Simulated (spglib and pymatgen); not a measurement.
Simulated powder pattern, Co Kα, λ = 1.79026 Å (kinematic, ideal powder, no thermal factors, no anomalous dispersion; the 14 strongest lines at most, above 1 %, up to 2θ = 90°):

```tsv
2θ (°)	I/Imax (%)
30.40	7.0
31.45	8.0
33.75	6.3
39.82	2.2
46.48	18
47.01	16
49.90	38
53.16	100
53.64	38
59.56	2.3
70.57	10
70.97	9.5
85.85	7.9
87.00	15
```

Q: Pick the candidate that matches the pattern.
(A) GaSb, F-43m (No. 216), a = b = c = 6.1372 Å, α = β = γ = 90.00°
(B) Li3Sb, Fm-3m (No. 225), a = b = c = 6.5449 Å, α = β = γ = 90.00°
(C) InSb, F-43m (No. 216), a = b = c = 6.6332 Å, α = β = γ = 90.00°
(D) Ni3Sb, Pmmn, origin choice 1 (No. 59), a = 4.2442 Å, b = 5.2573 Å, c = 4.4888 Å, α = β = γ = 90.00°

A: D, Ni3Sb, Pmmn, origin choice 1 (No. 59), a = 4.2442 Å, b = 5.2573 Å, c = 4.4888 Å, α = β = γ = 90.00°

Other candidates: GaSb, DFT-relaxed, Materials Project mp-1156; InSb, DFT-relaxed, Materials Project mp-20012; Li3Sb, DFT-relaxed, Materials Project mp-2074.

Coordinates from mp-672371 of the Materials Project (computed, not measured). By spglib and pymatgen, symprec 0.01 Å.
